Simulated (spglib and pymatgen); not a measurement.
Eu(Ni₃S₄)₂: a form to analyse

Space group R-3, hexagonal axes (No. 148); a = 8.771 Å, b = 8.771 Å, c = 10.878 Å, α = 90.00°, β = 90.00°, γ = 120.00°

```
atom  site  symmetry       x       y       z
----  ----  --------  ------  ------  ------
Eu      3a       -3.  0.0000  0.0000  0.0000
Ni     18f         1  0.1793  0.1969  0.3895
S      18f         1  0.0607  0.3573  0.0866
S       6c        3.  0.0000  0.0000  0.2555
```

Problem. Which lines does a powder of this crystal give with Cu Kα radiation (λ = 1.54184 Å)?

Solution. Simulated powder pattern, Cu Kα, λ = 1.54184 Å (kinematic, ideal powder, no thermal factors, no anomalous dispersion; the 30 strongest lines at most, above 1 %, up to 2θ = 90°):

| 2θ (°) | d (Å) | I/Imax (%) | hkl |
|---|---|---|---|
| 14.22 | 6.228 | 15 | (1 0 -1 1) |
| 20.08 | 4.422 | 44 | (0 1 -1 2) |
| 20.25 | 4.386 | 33 | (1 1 -2 0) |
| 24.55 | 3.626 | 48 | (0003) |
| 24.83 | 3.586 | 73 | (0 2 -2 1) |
| 32.03 | 2.795 | 36 | (2 -1 -1 3)+(1 1 -2 3) |
| 32.25 | 2.776 | 100 | (2 1 -3 1)+(3 -1 -2 1) |
| 35.35 | 2.539 | 46 | (3 -2 -1 2)+(1 2 -3 2) |
| 35.45 | 2.532 | 28 | (3 0 -3 0) |
| 40.81 | 2.211 | 34 | (0 2 -2 4) |
| 43.26 | 2.092 | 37 | (0 1 -1 5) |
| 43.77 | 2.068 | 55 | (1 3 -4 1)+(4 -3 -1 1) |
| 45.97 | 1.974 | 67 | (3 -1 -2 4)+(2 1 -3 4) |
| 46.21 | 1.965 | 31 | (4 -1 -3 2)+(3 1 -4 2) |
| 48.52 | 1.876 | 53 | (2 2 -4 3)+(4 -2 -2 3) |
| 52.79 | 1.734 | 8.5 | (1 2 -3 5)+(3 -2 -1 5) |
| 53.23 | 1.721 | 16 | (3 2 -5 1)+(5 -2 -3 1) |
| 54.79 | 1.676 | 13 | (1 1 -2 6)+(2 -1 -1 6) |
| 55.15 | 1.666 | 10 | (4 -3 -1 4)+(1 3 -4 4) |
| 55.43 | 1.658 | 33 | (4 1 -5 0)+(1 4 -5 0) |
| 61.51 | 1.508 | 23 | (5 -4 -1 3)+(4 1 -5 3) |
| 63.39 | 1.467 | 26 | (5 -2 -3 4)+(3 2 -5 4) |
| 66.97 | 1.397 | 16 | (2 2 -4 6)+(4 -2 -2 6) |
| 68.68 | 1.367 | 10 | (3 -1 -2 7)+(2 1 -3 7) |
| 70.33 | 1.339 | 7.6 | (0 1 -1 8) |
| 75.02 | 1.266 | 12 | (6 0 -6 0) |
| 76.11 | 1.251 | 9.7 | (4 -3 -1 7)+(1 3 -4 7) |
| 76.47 | 1.246 | 10 | (5 0 -5 5) |
| 78.60 | 1.217 | 10 | (3 4 -7 2)+(7 -4 -3 2) |
| 83.67 | 1.156 | 9.3 | (6 -5 -1 5)+(1 5 -6 5) |

Structure: Materials Project mp-695771, relaxed with DFT. (spglib and pymatgen; tolerance 0.01 Å.)
